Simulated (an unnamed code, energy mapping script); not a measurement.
## MnO (Manganosite): J from the energies of magnetic orders

Wanted: the magnetic order of MnO (Manganosite), its couplings and an estimate of its ordering temperature, by PBE+U (4 eV).

Method: PBE with U = 4 eV on Mn d, ortho-atomic projectors; plane waves, U on orthogonalised atomic orbitals unless named otherwise, collinear spin, no spin–orbit coupling, in the unnamed code.

**What experiment says.**

“Magnetic structure determination from the magnetic pair distribution function (mPDF): ground state of MnO” (2014, arxiv:1410.6377) quotes from earlier work for MnO, rock salt (powder): ordering temperature (Neel temperature) 118 K [literature value from earlier neutron diffraction studies, not measured on this sample].

Most raw output is cut from this account.

## (1) Starting point

The structure is cubic, space group Fm-3m (No. 225). Conventional cell: a = 4.446 Å, b = 4.446 Å, c = 4.446 Å, α = 90.00°, β = 90.00°, γ = 90.00°. Nearest to Mn lie 6 O at 2.22 Å. Nearest to O lie 6 Mn at 2.22 Å. Farther neighbours and most contacts between anions are not listed.

A Hubbard U penalises fractional filling of the shell. It raises the cost of virtual hops to the neighbours, so couplings that rest on such hops usually weaken.

## (2) Which atoms carry moments

One run in the crystal's own cell, under PBE with U = 3.6 eV on Mn d, ortho-atomic projectors, shows which elements keep a moment. Transition or f elements with 0.3 μB or more enter the spin model; moments induced on other atoms do not.

The input, input.yaml:

```yaml
crystal:
  lattice:
    - [0.0, 2.223, 2.223]
    - [2.223, 0.0, 2.223]
    - [2.223, 2.223, 0.0]
  atoms:
    - { symbol: Mn, position: [0.0, 0.0, 0.0], spin: 4.5 }
    - { symbol: O, position: [0.5, 0.5, 0.5] }
magnetization:
  spin_polarized: true
kpoints:
  mp_grid: { grid: [10, 10, 10] }
hamiltonian:
  xc: pbe
  hubbard:
    sites: [{ species: Mn, l: d, u_eff: 3.6 }]
    projectors: ortho-atomic
scf:
  occupations: { method: fermi_dirac, width: 0.05 }
output:
  eigenvalues: true
```

On the command line:

```console
$ dft run input.yaml --threads 4 --pin off --max-ram 8192MiB --backend cpu --events-out ev --progress --plain --runs-dir out
```

Elapsed: 1.2 s, on 4 threads of Arm Neoverse V1, shared host; peak memory 0.3 GiB.

Spin moment in the sphere by atom:

```tsv
atom	spin moment in the sphere (μB)
Mn1	4.27
O2	0.19
```

The run ends ferromagnetic; Mn carries the moments.

## (3) A run to fix the orbital filling

A corrected shell can settle in several orbital fillings. One parallel run, with an occupation width a fifth wider than the orders use, therefore is to supply the occupation matrices. All orders start from them.

input.yaml, the sections that differ from step 2:

```yaml
kpoints:
  mp_grid: { grid: [14, 14, 14] }
hamiltonian:
  xc: pbe
  hubbard:
    sites: [{ species: Mn, l: d, u_eff: 4.0 }]
    projectors: ortho-atomic
scf:
  occupations: { method: fermi_dirac, width: 0.06 }
# crystal, magnetization, output: as in step 2
```

Wall time 1.9 s (4 threads); peak memory 0.34 GiB; 6.4 s of CPU time.

Numbers from this step:

- final state: ferromagnetic
- electrons in the corrected shells: 5.275 e
- largest moment: 4.28 μB

## (4) Parallel start in cell A (4 atoms)

Each cell gets its own parallel run on the same mesh, so that most of the mesh error cancels in the differences.

The input, input.yaml:

```yaml
crystal:
  lattice:
    - [0.0, -2.223, -2.223]
    - [0.0, 2.223, -2.223]
    - [4.446, 0.0, 0.0]
  atoms:
    - { symbol: Mn, position: [0.5, 0.5, 0.5], spin: 4.5 }
    - { symbol: Mn, position: [0.0, 0.0, 0.0], spin: 4.5 }
    - { symbol: O, position: [0.5, 0.5, 0.0] }
    - { symbol: O, position: [0.0, 0.0, 0.5] }
magnetization:
  spin_polarized: true
kpoints:
  mp_grid: { grid: [11, 11, 8] }
hamiltonian:
  xc: pbe
  hubbard:
    sites:
      - { species: Mn, l: d, u_eff: 4.0 }
      - { site: 0, l: d, u_eff: 4.0, starting_ns: [{ spin: up, occupation_matrix: mn1_major }, { spin: down, occupation_matrix: mn1_minor }] }
      - { site: 1, l: d, u_eff: 4.0, starting_ns: [{ spin: up, occupation_matrix: mn1_major }, { spin: down, occupation_matrix: mn1_minor }] }
    projectors: ortho-atomic
    occupation_matrices:
      mn1_major:
        matrix:
          - [0.995, 0.0, 0.0, 0.0, 0.0]
          - [0.0, 0.999, 0.0, 0.0, 0.0]
          - [0.0, 0.0, 0.999, 0.0, 0.0]
          - [0.0, 0.0, 0.0, 0.995, 0.0]
          - [0.0, 0.0, 0.0, 0.0, 0.999]
      mn1_minor:
        matrix:
          - [0.097, 0.0, 0.0, 0.0, 0.0]
          - [0.0, 0.032, 0.0, 0.0, 0.0]
          - [0.0, 0.0, 0.032, 0.0, 0.0]
          - [0.0, 0.0, 0.0, 0.097, 0.0]
          - [0.0, 0.0, 0.0, 0.0, 0.032]
scf:
  occupations: { method: fermi_dirac, width: 0.05 }
output:
  eigenvalues: true
  write_density: true
  write_potential: true
  elf: true
  volumetric_format: npy
```

It took 5.9 s on 4 threads; peak memory 0.51 GiB.

Spin moment in the sphere by atom:

```tsv
atom	spin moment in the sphere (μB)
Mn1	4.28
Mn2	4.28
O3	0.18
O4	0.18
```

The run ends ferromagnetic.

Spin density in the ac plane of the conventional cell at fractional y = 0.000, with atoms of Mn and O within 0.2 Å of it.

Ten even steps from '0' (0.0 e/Å³) to '9' (8.3 e/Å³), each cell a mean:
```
73000000000015
21000000000001
00000000000000
00000000000000
00000000000000
00000134200000
00000279400000
00000157300000
00000012100000
00000000000000
00000000000000
00000000000000
42000000000013
94000000000027
```
Columns run along a (4.4 Å), rows up along c (4.4 Å), edges of the conventional cell, whose origin can differ from the input's. Atoms in or near the plane, at fractional coordinates: Mn at (0.50, 0.50), Mn at (0.00, 0.00), O at (0.00, 0.50), O at (0.50, 0.00).

ELF in the ac plane of the conventional cell at fractional y = 0.000, with atoms of Mn and O within 0.2 Å of it. It is the smooth field of the valence electrons, not physical close to the nuclei.

Ten even steps from '0' (0.09) to '9' (0.87), each cell a mean:
```
97305976882158
64104888861025
10001455520001
22100000000012
87410133200268
88720478620588
38821699830586
68821589730587
88610256410488
55200011000145
00000122210000
32002688741013
86204888972047
98305964882169
```
Columns run along a (4.4 Å), rows up along c (4.4 Å), edges of the conventional cell, whose origin can differ from the input's. Atoms in or near the plane, at fractional coordinates: Mn at (0.50, 0.50), Mn at (0.00, 0.00), O at (0.00, 0.50), O at (0.50, 0.00).

## (5) Run 2 (compensated +−; cell A, 4 atoms)

This order reverses 8 of the 12 neighbours at 3.14 Å, 0 of the 6 neighbours at 4.45 Å and 16 of the 24 neighbours at 5.45 Å, counted for an average magnetic atom.

Changes to input.yaml since step 4:

```diff
@@ -7,3 +7,3 @@
     - { symbol: Mn, position: [0.5, 0.5, 0.5], spin: 4.5 }
-    - { symbol: Mn, position: [0.0, 0.0, 0.0], spin: 4.5 }
+    - { symbol: Mn, position: [0.0, 0.0, 0.0], spin: -4.5 }
     - { symbol: O, position: [0.5, 0.5, 0.0] }
@@ -20,3 +20,3 @@
       - { site: 0, l: d, u_eff: 4.0, starting_ns: [{ spin: up, occupation_matrix: mn1_major }, { spin: down, occupation_matrix: mn1_minor }] }
-      - { site: 1, l: d, u_eff: 4.0, starting_ns: [{ spin: up, occupation_matrix: mn1_major }, { spin: down, occupation_matrix: mn1_minor }] }
+      - { site: 1, l: d, u_eff: 4.0, starting_ns: [{ spin: up, occupation_matrix: mn1_minor }, { spin: down, occupation_matrix: mn1_major }] }
     projectors: ortho-atomic
```

It took 3 s on 4 threads; peak memory 0.5 GiB.

Spin moment in the sphere by atom:

```tsv
atom	spin moment in the sphere (μB)
Mn1	4.27
Mn2	-4.27
O3	-0.06
O4	0.06
```

The run ends antiferromagnetic, 55.94 meV a magnetic atom below the parallel order of its cell.

Spin density in the ac plane of the conventional cell at fractional y = 0.000, with atoms of Mn and O within 0.2 Å of it.

Ten even steps from '0' (-8.2 e/Å³) to '9' (8.2 e/Å³), each cell a mean:
```
13445555554442
34444555554444
44445555554444
44455555555444
54555555555545
44455567655544
44455689755544
44455578655544
44555556555544
44455555555544
44445555555444
44444555554444
23444555554443
02445555554431
```
Columns run along a (4.4 Å), rows up along c (4.4 Å), edges of the conventional cell, whose origin can differ from the input's. Atoms in or near the plane, at fractional coordinates: Mn at (0.50, 0.50), Mn at (0.00, 0.00), O at (0.00, 0.50), O at (0.50, 0.00).

ELF in the ac plane of the conventional cell at fractional y = 0.000, with atoms of Mn and O within 0.2 Å of it. It is the smooth field of the valence electrons, not physical close to the nuclei.

Ten even steps from '0' (0.10) to '9' (0.87), each cell a mean:
```
97305976882158
64104888861025
10001455520001
22100000000012
87410133200268
88720478620488
38821699830585
68821589730587
88610256410488
55200011000145
00000122210000
32002688741013
86204888972047
98305954882169
```
Columns run along a (4.4 Å), rows up along c (4.4 Å), edges of the conventional cell, whose origin can differ from the input's. Atoms in or near the plane, at fractional coordinates: Mn at (0.50, 0.50), Mn at (0.00, 0.00), O at (0.00, 0.50), O at (0.50, 0.00).

## (6) The same order with other settings

The input is changed once more, to see how this run answers a poor choice.

input.yaml, the sections that differ from step 5:

```yaml
hamiltonian:
  xc: pbe
  hubbard: { sites: [{ species: O, l: f, u_eff: 4.0 }] }
scf:
  occupations: { method: fermi_dirac, width: 0.05 }
  max_iter: 80
output:
  eigenvalues: true
# crystal, magnetization, kpoints: as in step 5
```

Run time: 0.08 s. Hardware: 4 threads; peak memory 0.077 GiB.

The run ended with an error.

The program's message: “Error: inconsistent input (hamiltonian.hubbard.sites[].l, hamiltonian.hubbard.sites[].shell): the file of O doesn't list 4f, and it can't be added: PBE doesn't bind the shell 4f of the free atom, whos …”

The change that led to it: hamiltonian.hubbard.

## (7) Run 3 (parallel; cell B, 4 atoms)

The parallel order again, as the reference for this cell.

This run holds the same structure in another cell (c 4.446 → 5.445 Å, α 90.0 → 73.2°, β 90.0 → 73.2°, γ 90.0 → 60.0°).

The input, input.yaml:

```yaml
crystal:
  lattice:
    - [0.0, -2.223, -2.223]
    - [-2.223, 0.0, -2.223]
    - [2.223, 2.223, -4.446]
  atoms:
    - { symbol: Mn, position: [0.5, 0.5, 0.5], spin: 4.5 }
    - { symbol: Mn, position: [0.0, 0.0, 0.0], spin: 4.5 }
    - { symbol: O, position: [0.75, 0.75, 0.75] }
    - { symbol: O, position: [0.25, 0.25, 0.25] }
magnetization:
  spin_polarized: true
kpoints:
  mp_grid: { grid: [13, 13, 13] }
hamiltonian:
  xc: pbe
  hubbard:
    sites:
      - { species: Mn, l: d, u_eff: 4.0 }
      - { site: 0, l: d, u_eff: 4.0, starting_ns: [{ spin: up, occupation_matrix: mn1_major }, { spin: down, occupation_matrix: mn1_minor }] }
      - { site: 1, l: d, u_eff: 4.0, starting_ns: [{ spin: up, occupation_matrix: mn1_major }, { spin: down, occupation_matrix: mn1_minor }] }
    projectors: ortho-atomic
    occupation_matrices:
      mn1_major:
        matrix:
          - [0.995, 0.0, 0.0, 0.0, 0.0]
          - [0.0, 0.999, 0.0, 0.0, 0.0]
          - [0.0, 0.0, 0.999, 0.0, 0.0]
          - [0.0, 0.0, 0.0, 0.995, 0.0]
          - [0.0, 0.0, 0.0, 0.0, 0.999]
      mn1_minor:
        matrix:
          - [0.097, 0.0, 0.0, 0.0, 0.0]
          - [0.0, 0.032, 0.0, 0.0, 0.0]
          - [0.0, 0.0, 0.032, 0.0, 0.0]
          - [0.0, 0.0, 0.0, 0.097, 0.0]
          - [0.0, 0.0, 0.0, 0.0, 0.032]
scf:
  occupations: { method: fermi_dirac, width: 0.05 }
output:
  eigenvalues: true
```

It took 12 s on 4 threads; peak memory 0.74 GiB; 44 s of CPU time.

The run ends ferromagnetic. For each magnetic atom its energy differs from the parallel run of the first cell by 0.26 meV, an error that one common reference would have brought in.

## (8) Order 4: compensated +−, cell B of 4 atoms

This order reverses 6 of the 12 neighbours at 3.14 Å, 6 of the 6 neighbours at 4.45 Å and 12 of the 24 neighbours at 5.45 Å, counted for an average magnetic atom.

Changes to input.yaml since step 7:

```diff
@@ -7,3 +7,3 @@
     - { symbol: Mn, position: [0.5, 0.5, 0.5], spin: 4.5 }
-    - { symbol: Mn, position: [0.0, 0.0, 0.0], spin: 4.5 }
+    - { symbol: Mn, position: [0.0, 0.0, 0.0], spin: -4.5 }
     - { symbol: O, position: [0.75, 0.75, 0.75] }
@@ -20,3 +20,3 @@
       - { site: 0, l: d, u_eff: 4.0, starting_ns: [{ spin: up, occupation_matrix: mn1_major }, { spin: down, occupation_matrix: mn1_minor }] }
-      - { site: 1, l: d, u_eff: 4.0, starting_ns: [{ spin: up, occupation_matrix: mn1_major }, { spin: down, occupation_matrix: mn1_minor }] }
+      - { site: 1, l: d, u_eff: 4.0, starting_ns: [{ spin: up, occupation_matrix: mn1_minor }, { spin: down, occupation_matrix: mn1_major }] }
     projectors: ortho-atomic
```

Wall time 6.7 s (4 threads); peak memory 0.71 GiB.

The run ends antiferromagnetic, 76.84 meV a magnetic atom below the parallel order of its cell.

## (9) Run 5 (parallel; cell C, 6 atoms)

The input, input.yaml:

```yaml
crystal:
  lattice:
    - [0.0, 2.223, 2.223]
    - [-2.223, 0.0, -2.223]
    - [-4.446, -4.446, 4.446]
  atoms:
    - { symbol: Mn, position: [0.0, 0.0, 0.0], spin: 4.5 }
    - { symbol: Mn, position: [0.333333333, 0.666666667, 0.666666667], spin: 4.5 }
    - { symbol: Mn, position: [0.666666667, 0.333333333, 0.333333333], spin: 4.5 }
    - { symbol: O, position: [0.666666667, 0.333333333, 0.833333333] }
    - { symbol: O, position: [0.0, 0.0, 0.5] }
    - { symbol: O, position: [0.333333333, 0.666666667, 0.166666667] }
magnetization:
  spin_polarized: true
kpoints:
  mp_grid: { grid: [13, 13, 5] }
hamiltonian:
  xc: pbe
  hubbard:
    sites:
      - { species: Mn, l: d, u_eff: 4.0 }
      - { site: 0, l: d, u_eff: 4.0, starting_ns: [{ spin: up, occupation_matrix: mn1_major }, { spin: down, occupation_matrix: mn1_minor }] }
      - { site: 1, l: d, u_eff: 4.0, starting_ns: [{ spin: up, occupation_matrix: mn1_major }, { spin: down, occupation_matrix: mn1_minor }] }
      - { site: 2, l: d, u_eff: 4.0, starting_ns: [{ spin: up, occupation_matrix: mn1_major }, { spin: down, occupation_matrix: mn1_minor }] }
    projectors: ortho-atomic
    occupation_matrices:
      mn1_major:
        matrix:
          - [0.995, 0.0, 0.0, 0.0, 0.0]
          - [0.0, 0.999, 0.0, 0.0, 0.0]
          - [0.0, 0.0, 0.999, 0.0, 0.0]
          - [0.0, 0.0, 0.0, 0.995, 0.0]
          - [0.0, 0.0, 0.0, 0.0, 0.999]
      mn1_minor:
        matrix:
          - [0.097, 0.0, 0.0, 0.0, 0.0]
          - [0.0, 0.032, 0.0, 0.0, 0.0]
          - [0.0, 0.0, 0.032, 0.0, 0.0]
          - [0.0, 0.0, 0.0, 0.097, 0.0]
          - [0.0, 0.0, 0.0, 0.0, 0.032]
scf:
  occupations: { method: fermi_dirac, width: 0.05 }
output:
  eigenvalues: true
```

Run time: 11 s. Hardware: 4 threads; peak memory 0.7 GiB.

The run ends ferromagnetic. For each magnetic atom its energy differs from the parallel run of the first cell by 0.25 meV, an error that one common reference would have brought in.

## (10) Uncompensated ++− start in cell C (6 atoms)

This order reverses 4 of the 12 neighbours at 3.14 Å, 4 of the 6 neighbours at 4.45 Å and 12 of the 24 neighbours at 5.45 Å, counted for an average magnetic atom.

Changes to input.yaml since step 9:

```diff
@@ -8,3 +8,3 @@
     - { symbol: Mn, position: [0.333333333, 0.666666667, 0.666666667], spin: 4.5 }
-    - { symbol: Mn, position: [0.666666667, 0.333333333, 0.333333333], spin: 4.5 }
+    - { symbol: Mn, position: [0.666666667, 0.333333333, 0.333333333], spin: -4.5 }
     - { symbol: O, position: [0.666666667, 0.333333333, 0.833333333] }
@@ -23,3 +23,3 @@
       - { site: 1, l: d, u_eff: 4.0, starting_ns: [{ spin: up, occupation_matrix: mn1_major }, { spin: down, occupation_matrix: mn1_minor }] }
-      - { site: 2, l: d, u_eff: 4.0, starting_ns: [{ spin: up, occupation_matrix: mn1_major }, { spin: down, occupation_matrix: mn1_minor }] }
+      - { site: 2, l: d, u_eff: 4.0, starting_ns: [{ spin: up, occupation_matrix: mn1_minor }, { spin: down, occupation_matrix: mn1_major }] }
     projectors: ortho-atomic
```

Wall time 16 s (4 threads); peak memory 0.72 GiB; 60 s of CPU time.

The run ends ferrimagnetic, 53.46 meV a magnetic atom below the parallel order of its cell.

## (11) Order 7: parallel, cell D of 6 atoms

A new cell needs its own zero of energy.

This run holds the same structure in another cell (b 3.144 → 4.446 Å, c 7.701 → 5.445 Å, α 90.0 → 114.1°, β 90.0 → 106.8°, γ 120.0 → 90.0°).

The input, input.yaml:

```yaml
crystal:
  lattice:
    - [0.0, -2.223, -2.223]
    - [-4.446, 0.0, 0.0]
    - [2.223, 4.446, -2.223]
  atoms:
    - { symbol: Mn, position: [0.666666667, 0.666666667, 0.333333333], spin: 4.5 }
    - { symbol: Mn, position: [0.333333333, 0.333333333, 0.666666667], spin: 4.5 }
    - { symbol: Mn, position: [0.0, 0.0, 0.0], spin: 4.5 }
    - { symbol: O, position: [0.666666667, 0.166666667, 0.333333333] }
    - { symbol: O, position: [0.333333333, 0.833333333, 0.666666667] }
    - { symbol: O, position: [0.0, 0.5, 0.0] }
magnetization:
  spin_polarized: true
kpoints:
  mp_grid: { grid: [12, 12, 12] }
hamiltonian:
  xc: pbe
  hubbard:
    sites:
      - { species: Mn, l: d, u_eff: 4.0 }
      - { site: 0, l: d, u_eff: 4.0, starting_ns: [{ spin: up, occupation_matrix: mn1_major }, { spin: down, occupation_matrix: mn1_minor }] }
      - { site: 1, l: d, u_eff: 4.0, starting_ns: [{ spin: up, occupation_matrix: mn1_major }, { spin: down, occupation_matrix: mn1_minor }] }
      - { site: 2, l: d, u_eff: 4.0, starting_ns: [{ spin: up, occupation_matrix: mn1_major }, { spin: down, occupation_matrix: mn1_minor }] }
    projectors: ortho-atomic
    occupation_matrices:
      mn1_major:
        matrix:
          - [0.995, 0.0, 0.0, 0.0, 0.0]
          - [0.0, 0.999, 0.0, 0.0, 0.0]
          - [0.0, 0.0, 0.999, 0.0, 0.0]
          - [0.0, 0.0, 0.0, 0.995, 0.0]
          - [0.0, 0.0, 0.0, 0.0, 0.999]
      mn1_minor:
        matrix:
          - [0.097, 0.0, 0.0, 0.0, 0.0]
          - [0.0, 0.032, 0.0, 0.0, 0.0]
          - [0.0, 0.0, 0.032, 0.0, 0.0]
          - [0.0, 0.0, 0.0, 0.097, 0.0]
          - [0.0, 0.0, 0.0, 0.0, 0.032]
scf:
  occupations: { method: fermi_dirac, width: 0.05 }
output:
  eigenvalues: true
```

Run time: 35 s. Hardware: 4 threads; peak memory 1.5 GiB.

The run ends ferromagnetic. For each magnetic atom its energy differs from the parallel run of the first cell by 0.27 meV, an error that one common reference would have brought in.

## (12) Order 8: uncompensated ++−, cell D of 6 atoms

This order reverses 6.67 of the 12 neighbours at 3.14 Å, 2.67 of the 6 neighbours at 4.45 Å and 8 of the 24 neighbours at 5.45 Å, counted for an average magnetic atom.

Changes to input.yaml since step 11:

```diff
@@ -8,3 +8,3 @@
     - { symbol: Mn, position: [0.333333333, 0.333333333, 0.666666667], spin: 4.5 }
-    - { symbol: Mn, position: [0.0, 0.0, 0.0], spin: 4.5 }
+    - { symbol: Mn, position: [0.0, 0.0, 0.0], spin: -4.5 }
     - { symbol: O, position: [0.666666667, 0.166666667, 0.333333333] }
@@ -23,3 +23,3 @@
       - { site: 1, l: d, u_eff: 4.0, starting_ns: [{ spin: up, occupation_matrix: mn1_major }, { spin: down, occupation_matrix: mn1_minor }] }
-      - { site: 2, l: d, u_eff: 4.0, starting_ns: [{ spin: up, occupation_matrix: mn1_major }, { spin: down, occupation_matrix: mn1_minor }] }
+      - { site: 2, l: d, u_eff: 4.0, starting_ns: [{ spin: up, occupation_matrix: mn1_minor }, { spin: down, occupation_matrix: mn1_major }] }
     projectors: ortho-atomic
```

The job ended after 36 s (4 threads; peak memory 1.5 GiB; 2.1 min of CPU time).

The run ends ferrimagnetic, 64.42 meV a magnetic atom below the parallel order of its cell.

(Part 1 of 2 ends here.)

[Logs and program files are shortened in this print: banners, set-up blocks, solver, clock and traceback lines can be left out without a mark of their own.]

[Logs are printed without paths, hosts, clocks, repeated set-up lines and the standing remarks that a program may print on its own settings, such as how far it seeks lower states.]

[Hosts, paths, dates, database ids (printed as entryN), source tags and the programs' standing remarks are cut or masked in the printed files.]

[Where a cell is said to come from a database of computed structures, the database is the Materials Project.]
